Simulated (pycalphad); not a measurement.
All values are pycalphad results on the COST 507 light-alloy database (1999) (1 atm), not direct measurements. These are 1990s assessments: newer ones move some temperatures and phases. Amounts are mole fractions of atoms.

Give the equilibrium state of V-4.45Zr (at.%) at 1002 °C.

BCC_A2, fraction 0.921, with 2.0 Zr at.%; V2ZR, fraction 0.079, with 33.3 Zr at.%.

Give the equilibrium state of V-4.45Zr (at.%) at 1452 °C.

BCC_A2, fraction 0.999, with 4.4 Zr at.%; LIQUID, fraction 0.001, with 39.7 Zr at.%.

Database names, with the compositions (at.%) that they take in these runs: V2ZR: V 67 Zr 33. BCC_A2 is bcc.
